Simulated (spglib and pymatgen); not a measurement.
## SrCdAs2O7: one structure

```
SrCdAs2O7
1.0
    5.89848     0.00000     0.00000
   -1.10389     7.19976     0.00000
   -0.04852    -1.50164     7.47730
Sr Cd As O
2 2 4 14
Direct
  0.69030   0.27470   0.93570
  0.30970   0.72530   0.06430
  0.31550   0.83230   0.60080
  0.68450   0.16770   0.39920
  0.81730   0.77880   0.82060
  0.18270   0.22120   0.17940
  0.79240   0.66910   0.38620
  0.20760   0.33090   0.61380
  0.93450   0.22520   0.64120
  0.06550   0.77480   0.35880
  0.76760   0.63450   0.97020
  0.23240   0.36550   0.02980
  0.78700   0.61850   0.60750
  0.21300   0.38150   0.39250
  0.60580   0.91700   0.82340
  0.39420   0.08300   0.17660
  0.58840   0.81550   0.37560
  0.41160   0.18450   0.62440
  0.28600   0.55370   0.73210
  0.71400   0.44630   0.26790
  0.09160   0.89700   0.83970
  0.90840   0.10300   0.16030
```

Give the reciprocal lattice vectors (with 2π) and the volume of the Brillouin zone.

rows in 1/Å:
```
1.0652  0.1633  0.0397
0.0000  0.8727  0.1753
0.0000  0.0000  0.8403
```

Zone volume 0.7812 Å⁻³.

Reduce the Γ-centred 8×6×6 Monkhorst–Pack mesh by symmetry and time reversal: how many points are left?

148 of 288.

The structure is the DFT-relaxed one (GGA, GGA+U or r2SCAN) of Materials Project entry mp-1190367. Worked out with spglib and pymatgen to 0.01 Å.
